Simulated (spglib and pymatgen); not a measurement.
```cif
data_Ba4Cr4F20
_chemical_formula_sum 'Ba4 Cr4 F20'
_space_group_name_H-M_alt 'P212121'
_space_group_IT_number 19
_space_group_name_Hall 'P 2ac 2ab'
_cell_length_a 4.89678
_cell_length_b 5.71569
_cell_length_c 13.96320
_cell_angle_alpha 90.000
_cell_angle_beta 90.000
_cell_angle_gamma 90.000
loop_
_space_group_symop_operation_xyz
  'x, y, z'
  '-x+1/2, -y, z+1/2'
  'x+1/2, -y+1/2, -z'
  '-x, y+1/2, -z+1/2'
loop_
_atom_site_label
_atom_site_type_symbol
_atom_site_symmetry_multiplicity
_atom_site_Wyckoff_symbol
_atom_site_fract_x
_atom_site_fract_y
_atom_site_fract_z
_atom_site_occupancy
Ba1 Ba 4 a 0.77571 0.33981 0.15835 1
Cr1 Cr 4 a 0.32496 0.14712 0.58414 1
F1 F 4 a 0.02591 0.10278 0.01313 1
F2 F 4 a 0.32453 0.07436 0.17051 1
F3 F 4 a 0.30724 0.60078 0.16099 1
F4 F 4 a 0.12951 0.34695 0.33269 1
F5 F 4 a 0.00878 0.12883 0.49889 1
```

Problem. Decompose the zone-centre vibrations into irreducible representations and say which are IR or Raman active.

Solution. Point group 222, 28 atoms in the primitive cell, 84 modes. Γ = 21A + 21B1 + 21B2 + 21B3. Acoustic: B1 + B2 + B3. IR active: 20B1 + 20B2 + 20B3. Raman active: 21A + 20B1 + 20B2 + 20B3. Silent: none. (Labels as in phonopy's character tables, standard setting.)

The structure is the DFT-relaxed one (GGA, GGA+U or r2SCAN) of Materials Project entry mp-541031. Analysis: spglib and pymatgen, 0.01 Å.
